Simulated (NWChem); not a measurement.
System: C₂H₈Si₂; SMILES C1C[SiH2][SiH2]1

```xyz
12

C      0.7467    -0.2374     1.2588
C     -0.7467     0.2374     1.2588
Si    -1.1685    -0.0858    -0.5949
Si     1.1685     0.0858    -0.5949
H      0.7966    -1.3179     1.4441
H      1.3690     0.2509     2.0169
H     -0.7966     1.3179     1.4441
H     -1.3690    -0.2509     2.0169
H     -2.0892     0.8720    -1.2723
H     -1.6843    -1.4660    -0.8297
H      1.6843     1.4660    -0.8297
H      2.0892    -0.8720    -1.2723
```
Atoms are numbered in this order, from 1.

Computed with NWChem. Pople sets run with spherical d functions. The geometry was optimised at B3LYP/6-31G* (spherical d). Level: B3LYP/6-31G* with SMD (1 M gas to 1 M solution), gas-phase geometry. Reactions with the solvent are ignored.

### Question
Predict the results for solvent water. Quantities: solvation free energy (kcal/mol); cavity-dispersion-structure term (kcal/mol); dipole in solution (D).

### Answer
```json
{
 "solvation free energy (kcal/mol)": "2.6",
 "cavity-dispersion-structure term (kcal/mol)": "3.3",
 "dipole in solution (D)": "0.99"
}
```
